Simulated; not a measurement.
## Input and output of a self-consistent single point for LuZn (P1, 2 atoms in the cell) (unnamed code)

Method: PBEsol, default PAW files made with PBE (plane waves; the unnamed code).

The input file:

Input for the unnamed code:
```yaml
# LuZn
crystal:
  lattice:
    - [3.45579000, 0.00000000, 0.00000000]
    - [0.00000000, 3.45579000, 0.00000000]
    - [0.00000000, 0.00000000, 3.45579000]
  atoms:
    - { symbol: Lu, position: [0.00131700, -0.00043700, 0.00093100] }
    - { symbol: Zn, position: [0.49868300, 0.50043700, 0.49906900] }
basis:
  ecutwfc: 420.0
kpoints:
  mp_grid: { grid: [7, 7, 7], shift: [0.5, 0.5, 0.5] }
hamiltonian:
  xc: pbesol
  pseudopotentials: { kind: paw }
scf:
  occupations: { method: cold, width: 0.1 }
output:
  forces: true
  eigenvalues: true
  stress: true
```

Log, with long lists cut:

```
WARN dft: RAYON_NUM_THREADS=1 ignored (pool sized by the plan → 1); use --threads N
Pseudopotentials: kind: paw
Pseudopotential: Lu, paw, valence charge 25
Pseudopotential: Zn, paw, valence charge 12
Crystal: 2 atoms, lattice volume = 41.271 Å³
Basis set: ecut = 420 eV, 799 PW (Γ), exchange–correlation on 48×48×48 points (8 copies of the dense FFT grid, shifted against one another)
Bands: 23, of which v1, the nominal top of the filled ones, is band 19 counted from 1 (18 counted from 0)
Symmetry: 1 space group operations
Space group: P1 (ITA 1), of the structure as read, at distance tolerance 3.5e-5 Å
k-points: 172 of 343 (time reversal used)
PAW frozen core: Lu, regenerated for the run's functional, and the local potential with it
PAW frozen core: Zn, regenerated for the run's functional, and the local potential with it
Initial density: superposition of atomic densities (neutral atoms: chi_scale 0, normalization atom), corrected by the library's trained network
Initial wavefunctions: pseudopotential atomic-orbital guess
Eigensolver: davidson
Functional: x = pbesol(κ = 0.804, μ = 0.12345679012345678), c = pbesol(β = 0.046)
SCF iter   1: F=—  HF=-17893.046100 eV  |F-HF|=—  |Δ(HF+E_count)|=         —  Δρ=3.14e-3  dr2=2.24e-3  ethr=1.77e-3  ⟨swp⟩=5.5  Hψ=19140  notcnv=0
all-band conjugate gradients solve this SCF's bands
preconditioner: auto → Kerker (q_TF=auto, 2.679 Å⁻¹)
SCF iter   2: F=—  HF=-17893.041565 eV  |F-HF|=—  |Δ(HF+E_count)|=   4.54e-3  S|Δr|=    0.00e0  Δρ=1.11e-3  dr2=4.66e-4  ethr=6.07e-6  ⟨swp⟩=3.0  Hψ=11675  notcnv=0
SCF iter   3: F=—  HF=-17893.040650 eV  |F-HF|=—  |Δ(HF+E_count)|=   9.15e-4  S|Δr|=    0.00e0  Δρ=8.12e-4  dr2=1.49e-4  ethr=1.26e-6  ⟨swp⟩=3.0  Hψ=8319  notcnv=0
SCF iter   4: F=—  HF=-17893.040608 eV  |F-HF|=—  |Δ(HF+E_count)|=   4.16e-5  S|Δr|=    0.00e0  Δρ=3.34e-4  dr2=2.15e-5  ethr=4.03e-7  ⟨swp⟩=2.7  Hψ=9198  notcnv=0
SCF iter   5: F=—  HF=-17893.040597 eV  |F-HF|=—  |Δ(HF+E_count)|=   1.18e-5  S|Δr|=    0.00e0  Δρ=9.07e-5  dr2=2.29e-6  ethr=5.82e-8  ⟨swp⟩=3.1  Hψ=8780  notcnv=0
SCF iter   6: F=—  HF=-17893.040598 eV  |F-HF|=—  |Δ(HF+E_count)|=   1.21e-6  S|Δr|=    0.00e0  Δρ=9.05e-5  dr2=1.84e-6  ethr=6.18e-9  ⟨swp⟩=3.6  Hψ=9768  notcnv=0
SCF iter   7: F=—  HF=-17893.040597 eV  |F-HF|=—  |Δ(HF+E_count)|=   9.37e-7  S|Δr|=    0.00e0  Δρ=4.00e-5  dr2=3.76e-7  ethr=4.98e-9  ⟨swp⟩=2.0  Hψ=6074  notcnv=0
SCF iter   8: F=-17893.040597 eV  HF=-17893.040597 eV  |F-HF|=3.52e-8  |Δ(HF+E_count)|=   1.98e-7  S|Δr|=    0.00e0  Δρ=9.33e-6  dr2=2.03e-8  ethr=2.70e-10  ⟨swp⟩=8.8  Hψ=24347  notcnv=0
SCF 1 converged in 8 iterations: F = -17893.040597 eV  dr2 = 2.03e-8
SCF converged after 8 iterations
Stability not checked (fill_not_monotonic)
Free energy (F): -17893.040597 eV
Harris-Foulkes:  -17893.040597 eV  (|F-HF|=3.52e-8)
Internal energy: -17893.037098 eV  (E = F + TS)
E sigma→0 (E₀):  -17893.039430 eV
Entropy (-TS):   -0.003499 eV (-1.749 meV/atom)
Fermi energy:    13.607380 eV
--- Per-component energies (eV) ---
  E_band       = 76.120260
  E_kinetic    = 550.864443
  E_local      = -8072.320798  (includes V_loc(G=0)·N_el)
  E_nonlocal   = 1190.873124
  E_hartree    = 3377.943524
  E_xc         = -353.590900
  E_vxc        = -311.755003  (∫ρ·V_xc dr)
  E_paw        = -9040.617431  (= ΣΔE_a)
  E_vpaw       = -37.424176  (= ΣTr[D̂ρ^β])
  E_aug_tail   = -0.000317  (compensation charges beyond the density's cutoff)
  E_ewald      = -5548.178266
  E_core_change = 1.989523  (= ΣΔE_core)
  E_smearing   = -0.003499  (= −TS)
  E_closure    = 0.000000  (closes the sum)
  Σ components = -17893.040597   (vs F -17893.040597, Δ=0.00e0)
--- Forces (eV/Å), atoms counted from 1 ---
  atom   1  Lu    -0.02986442     0.00991208    -0.02111465
  atom   2  Zn     0.02986700    -0.00991295     0.02111641
  max |Σ_I F_I| component: 2.57e-6 eV/Å
--- Stress (GPa, compression-positive) ---
       -1.400443      -0.001132       0.002414
       -0.001132      -1.398964      -0.000802
        0.002414      -0.000802      -1.399618
  P = ⅓ Tr σ = -1.3997 GPa (-13.997 kbar)
  The stress holds the Pulay correction. Without it, at fixed plane waves, as pw.x and ABINIT print it: P = -1.4623 GPa
--- Band table (eV; the first three rows and the last of 172) ---
  k-point 0: bands = ["-42.6156", "-13.2044", "-13.2017", "-13.2016", "5.8771", "6.4609", "6.4610", "6.6791", "6.6792", "6.6898", "8.6088", "8.6090", "8.6090", "8.6146", "8.6161", "8.6161", "8.6401", "13.7385", "13.7387", "16.8666", "17.8359", [...]
  k-point 1: bands = ["-42.6122", "-13.2999", "-13.1947", "-13.1933", "6.4283", "6.4829", "6.5655", "6.6604", "6.6782", "6.7320", "8.5959", "8.6081", "8.6160", "8.6168", "8.6263", "8.6281", "8.6444", "13.1270", "13.9028", "15.9502", "16.4314", [...]
  k-point 2: bands = ["-42.6079", "-13.4184", "-13.1839", "-13.1828", "6.5102", "6.5906", "6.6223", "6.6376", "6.6853", "7.7589", "8.5850", "8.6082", "8.6240", "8.6246", "8.6405", "8.6458", "8.6504", "11.3682", "14.1649", "15.4532", "15.6550", [...]
  k-point 171: bands = ["-42.5874", "-13.4006", "-13.4006", "-13.4005", "6.5512", "6.5512", "6.5512", "6.8570", "6.8570", "8.5415", "8.6039", "8.6039", "8.6039", "8.6442", "8.6442", "8.6442", "11.6434", "11.6437", "11.6437", "13.6630", "18.8109", [...]
```

The run converged in 8 iterations.

The starting cell comes from a database of computed structures (which also holds hypothetical and non-ambient phases and stackings), without a prior relaxation at this level. Its atoms were displaced at random from the sites of space group no. 221. Spin-orbit coupling is off. The unnamed code's pressure includes its estimate of the finite-basis (Pulay) stress.
